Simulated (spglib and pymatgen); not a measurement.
## DyGePd in Imm2

Space group Imm2 (No. 44); a = 4.3340 Å, b = 20.8959 Å, c = 7.4949 Å, α = 90.00°, β = 90.00°, γ = 90.00°

```json
[
 {"atom": "Dy", "site": "2a", "symmetry": "mm2", "x": "0.0000", "y": "0.0000", "z": "0.4654"},
 {"atom": "Dy", "site": "4d", "symmetry": "m..", "x": "0.0000", "y": "0.3335", "z": "0.4630"},
 {"atom": "Dy", "site": "2b", "symmetry": "mm2", "x": "0.5000", "y": "0.0000", "z": "0.0492"},
 {"atom": "Dy", "site": "4d", "symmetry": "m..", "x": "0.0000", "y": "0.1678", "z": "0.5422"},
 {"atom": "Ge", "site": "4d", "symmetry": "m..", "x": "0.0000", "y": "0.0646", "z": "0.8460"},
 {"atom": "Ge", "site": "4d", "symmetry": "m..", "x": "0.0000", "y": "0.2331", "z": "0.1622"},
 {"atom": "Ge", "site": "4d", "symmetry": "m..", "x": "0.5000", "y": "0.0945", "z": "0.3447"},
 {"atom": "Pd", "site": "4d", "symmetry": "m..", "x": "0.0000", "y": "0.1042", "z": "0.1723"},
 {"atom": "Pd", "site": "4d", "symmetry": "m..", "x": "0.5000", "y": "0.2340", "z": "0.3337"},
 {"atom": "Pd", "site": "4d", "symmetry": "m..", "x": "0.0000", "y": "0.4276", "z": "0.1764"}
]
```

Generate every atomic position in the conventional cell.

36 atoms, in fractional coordinates:

```csv
atom,x,y,z
Dy,0.0000,0.0000,0.4654
Dy,0.5000,0.5000,0.9654
Dy,0.0000,0.3335,0.4630
Dy,0.0000,0.6665,0.4630
Dy,0.5000,0.1665,0.9630
Dy,0.5000,0.8335,0.9630
Dy,0.0000,0.5000,0.5492
Dy,0.5000,0.0000,0.0492
Dy,0.0000,0.1678,0.5422
Dy,0.0000,0.8322,0.5422
Dy,0.5000,0.3322,0.0422
Dy,0.5000,0.6678,0.0422
Ge,0.0000,0.0646,0.8460
Ge,0.0000,0.9354,0.8460
Ge,0.5000,0.4354,0.3460
Ge,0.5000,0.5646,0.3460
Ge,0.0000,0.2331,0.1622
Ge,0.0000,0.7669,0.1622
Ge,0.5000,0.2669,0.6622
Ge,0.5000,0.7331,0.6622
Ge,0.0000,0.4055,0.8447
Ge,0.0000,0.5945,0.8447
Ge,0.5000,0.0945,0.3447
Ge,0.5000,0.9055,0.3447
Pd,0.0000,0.1042,0.1723
Pd,0.0000,0.8958,0.1723
Pd,0.5000,0.3958,0.6723
Pd,0.5000,0.6042,0.6723
Pd,0.0000,0.2660,0.8337
Pd,0.0000,0.7340,0.8337
Pd,0.5000,0.2340,0.3337
Pd,0.5000,0.7660,0.3337
Pd,0.0000,0.4276,0.1764
Pd,0.0000,0.5724,0.1764
Pd,0.5000,0.0724,0.6764
Pd,0.5000,0.9276,0.6764
```

The structure is the DFT-relaxed one (GGA, GGA+U or r2SCAN) of Materials Project entry mp-1190104. Worked out with spglib and pymatgen to 0.01 Å.
